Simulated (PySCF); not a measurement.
Gas-phase reaction: Li₂ + 2 Cl → 2 LiCl

Computed with PySCF and rigid-rotor harmonic-oscillator thermochemistry at 1 bar. Table values come from the NASA 1993 polynomials. After a fit of one offset per element over all species, the range-separated, M06-2X, PBE0/def2-QZVP and CCSD(T)/def2-TZVPP enthalpies, where run, lie to one side of the table for Li₂ (-29 kJ/mol): a fault of the table's entry, another state or a shared error of the levels is possible; this was not checked at source. † marks an energy on the PBE0/def2-TZVP geometry and frequencies; other levels use their own. MP2 and CCSD(T) freeze the core. 6-31G* has spherical d functions here. Open shells (unrestricted): Cl (multiplicity 2, electronic degeneracy 6); the rest are closed-shell singlets. Spin-orbit splitting is ignored; it lowers the true energy and changes the entropy of Cl. For Li the outer core is correlated in a valence basis, which is rough. MP2 isn't extrapolated to the basis-set limit; its ΔH°(298 K) is -784.2 kJ in def2-SVP and -849.4 kJ in def2-TZVPP. CCSD(T) isn't extrapolated to the basis-set limit; its ΔH°(298 K) is -736.3 kJ in def2-SVP and -796.7 kJ in def2-TZVPP. The harmonic model lacks anharmonicity and excited electronic states, which grow with temperature; levels with a mode under 35 cm⁻¹ are left out. The table's entry may be an old estimate for Li₂ (not checked at source).

```json
[
 {"level": "table", "ΔH°(298 K), kJ": "-849.9", "minus table": "-", "ΔG°(1400 K), kJ": "-695.9"},
 {"level": "BLYP/def2-TZVP†", "ΔH°(298 K), kJ": "-810.7", "minus table": "39.2", "ΔG°(1400 K), kJ": "-650.2"},
 {"level": "CCSD(T)/def2-SVP†", "ΔH°(298 K), kJ": "-736.3", "minus table": "113.6", "ΔG°(1400 K), kJ": "-575.8"},
 {"level": "HF/6-31G*", "ΔH°(298 K), kJ": "-670.3", "minus table": "179.6", "ΔG°(1400 K), kJ": "-511.3"},
 {"level": "HF/def2-TZVP†", "ΔH°(298 K), kJ": "-669.9", "minus table": "180.0", "ΔG°(1400 K), kJ": "-509.3"},
 {"level": "MP2/def2-TZVPP†", "ΔH°(298 K), kJ": "-849.4", "minus table": "0.5", "ΔG°(1400 K), kJ": "-688.8"},
 {"level": "PBE/def2-SVP", "ΔH°(298 K), kJ": "-823.9", "minus table": "26.0", "ΔG°(1400 K), kJ": "-661.9"},
 {"level": "PBE/def2-TZVP†", "ΔH°(298 K), kJ": "-823.1", "minus table": "26.8", "ΔG°(1400 K), kJ": "-662.5"},
 {"level": "PBE0/def2-QZVP†", "ΔH°(298 K), kJ": "-829.1", "minus table": "20.8", "ΔG°(1400 K), kJ": "-668.5"},
 {"level": "LDA/def2-TZVP†", "ΔH°(298 K), kJ": "-901.0", "minus table": "-51.1", "ΔG°(1400 K), kJ": "-740.5"},
 {"level": "ωB97M-V/def2-TZVP†", "ΔH°(298 K), kJ": "-847.2", "minus table": "2.7", "ΔG°(1400 K), kJ": "-686.7"},
 {"level": "ωB97X-V/def2-TZVP†", "ΔH°(298 K), kJ": "-831.5", "minus table": "18.4", "ΔG°(1400 K), kJ": "-670.9"}
]
```
